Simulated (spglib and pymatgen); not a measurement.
Ho$_{4}$CdIr structure problem

This cell was written in a non-standard basis with a shifted origin.

```xyz
24
Lattice="13.4865 13.4865 13.4865 6.7433 6.7433 13.4865 13.4865 6.7433 6.7433" Properties=species:S:1:pos:R:3 pbc="T T T"
Cd    20.7601    14.7471    17.1883
Cd    14.0168    12.5769    12.6153
Cd    18.5899    14.7471    19.3586
Cd    18.5899    12.5769    17.1883
Ho    26.4183    20.4053    22.4478
Ho    24.3794    18.3664    20.3124
Ho    15.5006    13.6620    18.2735
Ho    21.7139    15.7009    20.3124
Ho    18.8435    17.0337    21.6451
Ho    19.6750    13.6620    14.0991
Ho    21.7139    18.3664    22.9778
Ho     6.1884     4.3498     4.7869
Ho    16.3034    12.8306    14.9018
Ho    16.3034    10.2904    12.3616
Ho    17.6361    15.7009    16.2346
Ho    12.9317     9.4877    11.5302
Ho    23.8493    20.4053    25.0167
Ho     9.5601     7.7502     8.1586
Ho    13.7632    10.2904    14.9018
Ho    23.0466    17.0337    17.4420
Ir     8.0945     5.0127     6.6930
Ir    24.5122    18.4992    23.1107
Ir    11.0257     8.8248    13.4362
Ir    14.8378     8.8248     9.6241
```

Task: Find the space group, the conventional cell and the occupied Wyckoff positions.

Result: Cubic, point group -43m, Pearson symbol cF96; the primitive cell holds 24 atoms. Sites, in one of the equivalent choices of origin:

Space group F-43m (No. 216); a = b = c = 13.487 Å, α = β = γ = 90.00°

```tsv
atom	site	symmetry	x	y	z
Ho	16e	.3m	0.3488	0.3488	0.3488
Ho	24f	2.mm	0.0000	0.0000	0.1905
Ho	24g	2.mm	0.2500	0.2500	0.5616
Cd	16e	.3m	0.5805	0.5805	0.5805
Ir	16e	.3m	0.1413	0.1413	0.1413
```

Coordinates from mp-1212283 of the Materials Project (computed, not measured). Analysis: spglib and pymatgen, 0.01 Å.
